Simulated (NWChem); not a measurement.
Two isomers of C$_{4}$H$_{5}$FO, each optimised at PBE0/def2-SVP with NWChem. Flexible species stand in one conformer each, which need not be the lowest. 

A: CC1=C(F)OC1
B: O=C1CC(F)C1

Question: Which is lower in energy, by how much, and how do their other properties compare?

Answer: B is lower by 21.2 kcal/mol in electronic energy; with zero-point energies, B − A = -21.5 kcal/mol.
```tsv
	A	B
highest occupied level (eV)	-6.30	-7.35
orbital gap (eV)	7.58	6.53
dipole (D)	2.24	1.45
highest harmonic frequency (cm⁻¹)	3166	3167
zero-point energy (kcal/mol)	52.8	52.5
```
